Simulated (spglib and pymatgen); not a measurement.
**Na$_{5}$Nd$_{4}$Ge$_{4}$O$_{16}$F: one structure**

```cif
data_F2Ge8Na10Nd8O32
_chemical_formula_sum 'Na10 Nd8 Ge8 O32 F2'
_space_group_name_H-M_alt 'I-4'
_space_group_IT_number 82
_space_group_name_Hall 'I -4'
_cell_length_a 12.18324
_cell_length_b 12.18324
_cell_length_c 5.74029
_cell_angle_alpha 90.000
_cell_angle_beta 90.000
_cell_angle_gamma 90.000
loop_
_atom_site_label
_atom_site_type_symbol
_atom_site_symmetry_multiplicity
_atom_site_Wyckoff_symbol
_atom_site_fract_x
_atom_site_fract_y
_atom_site_fract_z
_atom_site_occupancy
Na1 Na 2 a 0.00000 0.00000 0.00000 1
Na2 Na 8 g 0.41230 0.10480 0.01790 1
Nd1 Nd 8 g 0.18200 0.11530 0.47560 1
Ge1 Ge 8 g 0.10340 0.24720 0.01040 1
O1 O 8 g 0.04760 0.17770 0.76760 1
O2 O 8 g 0.60880 0.10810 0.02820 1
O3 O 8 g 0.03380 0.20920 0.27020 1
O4 O 8 g 0.24040 0.20390 0.07670 1
F1 F 2 b 0.00000 0.00000 0.50000 1
```

**Question.** List the strongest reflections for Fe Kα radiation (λ = 1.93735 Å).

**Answer.** Simulated powder pattern, Fe Kα, λ = 1.93735 Å (kinematic, ideal powder, no thermal factors, no anomalous dispersion; the 30 strongest lines at most, above 1 %, up to 2θ = 90°):

| 2θ (°) | I/Imax (%) | hkl |
|---|---|---|
| 12.91 | 51 | (110) |
| 18.30 | 44 | (200) |
| 21.50 | 45 | (101) |
| 28.38 | 76 | (121)+(211) |
| 29.12 | 32 | (310)+(130) |
| 33.98 | 42 | (301) |
| 37.09 | 14 | (400) |
| 38.86 | 100 | (231)+(321) |
| 39.45 | 61 | (002) |
| 41.66 | 37 | (420)+(240) |
| 43.27 | 81 | (141)+(411) |
| 47.83 | 16 | (150)+(510) |
| 51.17 | 36 | (431)+(341) |
| 55.24 | 10 | (530)+(350) |
| 55.26 | 16 | (402) |
| 57.00 | 16 | (332) |
| 58.71 | 47 | (422)+(242) |
| 60.38 | 13 | (260)+(620) |
| 61.62 | 46 | (161)+(611) |
| 64.90 | 14 | (213)+(123) |
| 68.42 | 16 | (550)+(170) |
| 71.15 | 18 | (323)+(233) |
| 74.16 | 14 | (721)+(271) |
| 74.19 | 15 | (143)+(413) |
| 80.11 | 15 | (561)+(651) |
| 80.13 | 10 | (433)+(343) |
| 81.95 | 18 | (552)+(172) |
| 83.04 | 14 | (811)+(741) |
| 87.77 | 17 | (732)+(372) |
| 88.88 | 15 | (163)+(613) |

The structure is the DFT-relaxed one (GGA, GGA+U or r2SCAN) of Materials Project entry mp-1192544. By spglib and pymatgen, symprec 0.01 Å.
